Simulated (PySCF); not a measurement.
Gas-phase reaction: 3 SiCl₂ + 3 O ⇌ Si₃O₃ + 6 Cl

Computed with PySCF and rigid-rotor harmonic-oscillator thermochemistry at 1 bar. † marks an energy on the PBE0/def2-TZVP geometry and frequencies; other levels use their own. MP2 freezes the core. Open shells (unrestricted): O (multiplicity 3, electronic degeneracy 9), Cl (multiplicity 2, electronic degeneracy 6); the rest are closed-shell singlets. Spin-orbit splitting is ignored; it lowers the true energy and changes the entropy of O, Cl. Si₃O₃: computed as isolated molecules; such fragments, hydroxides, amides, oligomers or adducts are transient or little studied in the gas. MP2 isn't extrapolated to the basis-set limit; its ΔH°(298 K) is -305.4 kJ in def2-SVP and -294.4 kJ in def2-TZVPP. The harmonic model lacks anharmonicity and excited electronic states, which grow with temperature; levels with a mode under 35 cm⁻¹ are left out. Soft modes under 120 cm⁻¹ make the harmonic entropy rough for Si₃O₃.

ΔH° and ΔS° at 298 K: MP2/def2-TZVPP† -294 kJ, 9 J/K; PBE/def2-SVP -223 kJ, 10 J/K; PBE/def2-TZVP† -230 kJ, 9 J/K; PBE0/def2-QZVP† -206 kJ, 9 J/K.

### Question
With the heat capacities included, give log10 K (1 bar) at 500, 600, 1000, 1600, 2000 K from MP2/def2-TZVPP†, PBE/def2-SVP, PBE/def2-TZVP†, PBE0/def2-QZVP†.

### Answer
```
T (K)  MP2/def2-TZVPP†  PBE/def2-SVP  PBE/def2-TZVP†  PBE0/def2-QZVP†
-----  ---------------  ------------  --------------  ---------------
500               31.3          23.9            24.6             22.0
600               26.2          20.0            20.6             18.5
1000              16.1          12.5            12.8             11.5
1600              10.6           8.4             8.5              7.7
2000               8.8           7.1             7.2              6.5
```
